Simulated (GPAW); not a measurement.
# 1T-HgClI monolayer in an electric field, part 2 of 2

Aim: the dipole that a field along the normal induces in 1T-HgClI monolayer.

GPAW 26.7.0; GPAW, PAW setups; layer in a repeated cell with vacuum, relaxation of atoms and in-plane cell (the session's first sound run).

So far. Step 9 (Field on): The dipole is now 0.0145 e Å, against -0.067 in the run without a field.

## 10. In a field

Level of this step: GPAW, PAW setups; slab in vacuum (GPAW).

The input, run.py:

```python
import json
import numpy as np
from ase import Atoms
from gpaw import GPAW, PW
from gpaw.external import ConstantElectricField

slab = Atoms(
    ['I', 'Hg', 'Cl'],
    positions=[
        [2.10502, 1.21533, 9.00000],
        [-0.00000, -0.00000, 10.79079],
        [0.00000, 2.43067, 12.17149]],
    cell=[[4.21003, 0.0, 0.0], [-2.10502, 3.646, 0.0], [0.0, 0.0, 21.1715]],
    pbc=[True, True, False])

slab.calc = GPAW(mode=PW(400), xc='PBE', kpts={'size': (9, 9, 1), 'gamma': True},
                 occupations={'name': 'fermi-dirac', 'width': 0.05}, nbands='160%',
                 convergence={'density': 1e-05}, maxiter=200,
                 poissonsolver={'dipolelayer': 'xy'},
                 external=ConstantElectricField(0.3, [0, 0, 1]),
                 symmetry={'tolerance': 1e-3}, txt='slab.txt')
result = {}
energy = slab.get_potential_energy()
fermi = slab.calc.get_fermi_level()
v = slab.calc.get_electrostatic_potential().mean((0, 1)) - fermi
n = slab.calc.get_pseudo_density().mean((0, 1))
L = slab.cell[2, 2]
z = np.arange(len(v)) * L / len(v)
low, high = slab.positions[:, 2].min(), slab.positions[:, 2].max()
below, above = np.interp([low - 6.8, high + 6.8], z, v)
slopes = [np.interp(x, z, np.gradient(v, z)) for x in (low - 6.8, high + 6.8)]
eps = np.array([[slab.calc.get_eigenvalues(k, s) for k in range(len(slab.calc.get_ibz_k_points()))]
                for s in range(slab.calc.get_number_of_spins())]) - fermi
top, bottom = eps[eps < 0].max(), eps[eps > 0].min()
dipole = slab.get_dipole_moment()[2]
print(f'energy {energy:.4f} eV, Fermi level {fermi:.4f} eV, dipole {dipole:.5f} e A')
print(f'potential 6.8 A off the faces, from the Fermi level: lower {below:.4f} eV, upper {above:.4f} eV')
print(f'slope of the potential there: lower {slopes[0]:.5f}, upper {slopes[1]:.5f} eV/A')
print(f'nearest levels on the mesh: {top:.4f} and {bottom:.4f} eV')
print('magnetic moment', round(slab.get_magnetic_moment(), 3))
result.update(energy=energy, fermi=fermi, dipole=dipole, below=below, above=above, slopes=slopes, edges=[top, bottom],
              z=z.tolist(), v=v.tolist(), n=n.tolist(), positions=slab.positions.tolist(),
              forces=slab.get_forces(apply_constraint=False).tolist(), moments=slab.get_magnetic_moments().tolist())
json.dump(result, open('result.json', 'w'))
```

Run with:

```sh
$ OMP_NUM_THREADS=1 OPENBLAS_NUM_THREADS=1 python run.py
```

The program printed:

```text
energy -5.3591 eV, Fermi level -3.0861 eV, dipole 0.05527 e A
potential 6.8 A off the faces, from the Fermi level: lower 6.0609 eV, upper 5.4093 eV
slope of the potential there: lower -0.00004, upper 0.00005 eV/A
nearest levels on the mesh: -0.8648 and 0.8118 eV
magnetic moment 0.0
```

The job ended after 2.7 min (1 thread of Arm Neoverse V1, shared host; peak memory 0.37 GiB).

The electrostatic potential energy of an electron (without an applied field's), less the Fermi level, planar mean by z:

```tsv
z (Å)	electrostatic potential energy of an electron (without an applied field's), less the Fermi level, planar mean (eV)
0.0	5.74
0.5	6.06
1.0	6.06
1.5	6.06
2.0	6.06
2.5	6.06
3.0	6.06
3.5	6.06
4.0	6.06
4.5	6.06
5.0	6.06
5.5	6.06
6.0	6.05
6.5	6.02
7.0	5.90
7.5	5.38
8.0	3.27
8.5	-4.19
9.0	-13.1
9.5	-5.45
10.0	-1.43
10.5	-7.32
11.0	-8.54
11.5	-2.93
12.0	-7.88
12.5	-3.49
13.0	3.52
13.5	5.07
14.0	5.35
14.5	5.40
15.0	5.41
15.5	5.41
16.0	5.41
16.5	5.41
17.0	5.41
17.5	5.41
18.0	5.41
18.5	5.41
19.0	5.41
19.5	5.41
20.0	5.41
20.5	5.41
21.0	5.58
```

The dipole is now 0.0553 e Å, against -0.067 in the run without a field.

## 11. The series

The members are put on one axis.

This step: induced dipole against applied field (GPAW 26.7.0).

Dipole along the normal against field:

```tsv
field (V/Å)	dipole along the normal (e·Å)
-0.200	-0.148
-0.100	-0.107
-0.050	-0.0870
0.000	-0.0667
0.050	-0.0465
0.100	-0.0261
0.200	0.0145
0.300	0.0553
```

## 12. A changed run

One more run, with changed settings.

This step: GPAW, PAW setups; slab in vacuum (GPAW 26.7.0).

run.py, as its differences from that of step 10:

```diff
@@ -4,3 +4,2 @@
 from gpaw import GPAW, PW
-from gpaw.external import ConstantElectricField
 
@@ -13,3 +12,3 @@
     cell=[[4.21003, 0.0, 0.0], [-2.10502, 3.646, 0.0], [0.0, 0.0, 21.1715]],
-    pbc=[True, True, False])
+    pbc=[True, True, True])
 
@@ -17,5 +16,4 @@
                  occupations={'name': 'fermi-dirac', 'width': 0.05}, nbands='160%',
-                 convergence={'density': 1e-05}, maxiter=200,
+                 convergence={'density': 1e-05}, maxiter=100,
                  poissonsolver={'dipolelayer': 'xy'},
-                 external=ConstantElectricField(0.3, [0, 0, 1]),
                  symmetry={'tolerance': 1e-3}, txt='slab.txt')
```

The program printed:

```text
AssertionError
```

Run time: 0.93 s. Hardware: 1 thread; peak memory 0.14 GiB.

The run ended with an error.

The fault put into the input: a dipole layer in a cell that repeats along the normal (pbc_z = true).

## 13. What came out

```json
{
 "work function, upper and lower face (Fermi level placed in the gap by the smearing)": "6.027 and 5.240 eV",
 "ionisation energy from the upper face (highest filled level on the mesh)": "6.87 eV",
 "electron affinity from the upper face (lowest empty Kohn-Sham level on the mesh)": "5.23 eV",
 "dipole along the normal": "-0.0667 e Å",
 "induced dipole per field": "0.406 e Å per V/Å",
 "out-of-plane polarisability per area, α/(ε0 A)": "4.79 Å"
}
```

In words: The field induces 0.406 e Å per V/Å, a polarisable thickness α/(ε0 A) of 4.79 Å beside 3.17 Å between the outermost nuclei. A perfect conductor would give the distance between its two image planes; a dielectric of thickness t gives t(1 - 1/ε). The two faces differ by 0.79 eV, the step that the slab's dipole makes (e p/(ε0 A) gives 0.79 eV), so the dipole layer is needed. The levels nearest the Fermi level on the mesh lie 1.64 eV apart, so the slab is gapped there: the smearing puts the Fermi level inside the gap, and from either face the ionisation energy is the work function plus 0.85 eV. Both are Kohn-Sham levels on the mesh, and semilocal gaps are too small, so the affinity tends to come out too large and the ionisation energy too small. The induced dipole is linear in the field over this range. The starting lattice was a guess from atomic radii; the relaxation moved it by 22 %. With elements this heavy, spin-orbit coupling can move band edges by tenths of an eV. The relaxation of atoms and cell ran in a fully periodic cell without the dipole layer, so the atoms of this polar layer felt a small spurious field. The layer's cell and atoms come from the relaxation; spin-orbit coupling and temperature are left out.

[Logs are printed without paths, hosts, clocks, repeated set-up lines and the standing remarks that a program may print on its own settings, such as how far it seeks lower states.]

[Hosts, paths, dates, database ids (printed as entryN), source tags and the programs' standing remarks are cut or masked in the printed files.]
